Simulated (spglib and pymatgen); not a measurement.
## DyInNi: a form to analyse

This cell was written in a non-standard basis with a shifted origin.

```cif
data_Dy3In3Ni3
_chemical_formula_sum 'Dy3 In3 Ni3'
_space_group_name_H-M_alt 'P 1'
_space_group_IT_number 1
_cell_length_a 7.41260
_cell_length_b 8.30790
_cell_length_c 7.41260
_cell_angle_alpha 26.845
_cell_angle_beta 120.000
_cell_angle_gamma 116.495
loop_
_space_group_symop_operation_xyz
  'x, y, z'
loop_
_atom_site_label
_atom_site_type_symbol
_atom_site_fract_x
_atom_site_fract_y
_atom_site_fract_z
_atom_site_occupancy
Dy1 Dy 0.83495 0.50067 0.08296 1
Dy2 Dy 0.01057 0.50067 0.67077 1
Dy3 Dy 0.42276 0.50067 0.25858 1
In1 In 0.67637 0.00067 0.17077 1
In2 In 0.42276 0.00067 0.42438 1
In3 In 0.16915 0.00067 0.91716 1
Ni1 Ni 0.42276 0.50067 0.67077 1
Ni2 Ni 0.08943 0.00067 0.50410 1
Ni3 Ni 0.75609 0.00067 0.83744 1
```

Question: Reduce this cell to its standard setting and name the space group.

Answer: Hexagonal, point group -6m2, Pearson symbol hP9; the primitive cell holds 9 atoms. Sites, in one of the equivalent choices of origin:

Space group P-62m (No. 189); a = b = 7.413 Å, c = 3.752 Å, α = β = 90.00°, γ = 120.00°

```csv
atom,site,symmetry,x,y,z
Dy,3g,m2m,0.4122,0.4122,0.5000
In,3f,m2m,0.0000,0.2536,0.0000
Ni,2c,-6..,0.3333,0.6667,0.0000
Ni,1b,-62m,0.0000,0.0000,0.5000
```

Structure: Materials Project mp-569086, relaxed with DFT. Worked out with spglib and pymatgen to 0.01 Å.
